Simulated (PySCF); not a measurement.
Gas-phase reaction: 2 GaF + 2 O → Ga2O + F2O

Method: PySCF energies (xtb for GFN2) plus ideal-gas RRHO corrections (1 bar). † marks an energy on the PBE0/def2-TZVP geometry and frequencies; other levels use their own. Open shells (unrestricted): O (multiplicity 3); the rest are closed-shell singlets. GFN2 has no spin-polarisation term. Spin-orbit splitting is ignored; it lowers the true energy and changes the entropy of O. B3LYP is the form with VWN-RPA correlation. Ga: all electrons, no relativistic terms.

B3LYP/def2-TZVP† gives ΔH°(298 K) = -95 kJ.

Question: What do GFN2-xTB, BLYP/def2-TZVP†, LDA/def2-TZVP† give?

Answer: GFN2-xTB: -758 kJ; BLYP/def2-TZVP†: -164 kJ; LDA/def2-TZVP†: -395 kJ. For scale, ΔH°(298 K) is -95 kJ at this level, -110 kJ at ωB97M-V/def2-TZVP†, and runs from -758 to 429 kJ over the 19 levels computed.
